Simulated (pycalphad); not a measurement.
Source of the numbers: pycalphad with the COST 507 light-alloy database (1999); pressure 1 atm. No gas phase is included, though pure Mg would boil below 1650 K. The database dates from 1999; later assessments differ in places, in temperatures and in the compounds included. The system is extrapolated from its subsystems; higher-order compounds may be missing. Kinetics are ignored, which matters at the lower temperatures.

Q: How does the equilibrium phase assembly of Al-3.398Fe-0.3413Mg-1.99Cu (wt.%) change on cooling from 1650 K to 350 K?

A: 
```csv
T (K),phases above,phases below
1013.0,liquid,AL13FE4 + liquid
920.3,AL13FE4 + liquid,AL13FE4 + fcc + liquid
872.3,AL13FE4 + fcc + liquid,AL13FE4 + fcc
707.2,AL13FE4 + fcc,AL13FE4 + ALCU_THETA + fcc
536.6,AL13FE4 + ALCU_THETA + fcc,AL13FE4 + ALCU_THETA + fcc + SPHASE
```
Changes were sought between steps of 50 K, so a narrower field can be missed.

Database names, with the compositions (at.%) that they take in these runs: AL13FE4: Al 76 Fe 24; ALCU_THETA: Al 67 Cu 33; SPHASE: Al 50 Mg 25 Cu 25.
